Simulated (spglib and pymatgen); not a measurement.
```
Dy5(In2Pd)2
1.0
    8.03825     0.00000     0.00000
    0.00000    18.18332     0.00000
    0.00000     0.00000     3.63228
Dy In Pd
10 8 4
Direct
  0.50000   0.50000   0.00000
  0.00000   0.00000   0.00000
  0.74268   0.28029   0.00000
  0.25732   0.71971   0.00000
  0.24268   0.21971   0.00000
  0.75732   0.78029   0.00000
  0.61668   0.08306   0.00000
  0.38332   0.91694   0.00000
  0.11668   0.41694   0.00000
  0.88332   0.58306   0.00000
  0.71017   0.93120   0.50000
  0.28983   0.06880   0.50000
  0.21017   0.56880   0.50000
  0.78983   0.43120   0.50000
  0.57738   0.64988   0.50000
  0.42262   0.35012   0.50000
  0.07738   0.85012   0.50000
  0.92262   0.14988   0.50000
  0.52703   0.19554   0.50000
  0.47297   0.80446   0.50000
  0.02703   0.30446   0.50000
  0.97297   0.69554   0.50000
```

Problem. Give the reciprocal lattice vectors (with 2π) and the volume of the Brillouin zone.

Solution. rows in 1/Å:
```
0.7817  0.0000  0.0000
0.0000  0.3455  0.0000
0.0000  0.0000  1.7298
```

Zone volume 0.4672 Å⁻³.

Problem. How many irreducible k-points remain of a Γ-centred 4×2×10 mesh, with time reversal?

Solution. 36 of 80.

The structure is the DFT-relaxed one (GGA, GGA+U or r2SCAN) of Materials Project entry mp-1191956. By spglib and pymatgen, symprec 0.01 Å.
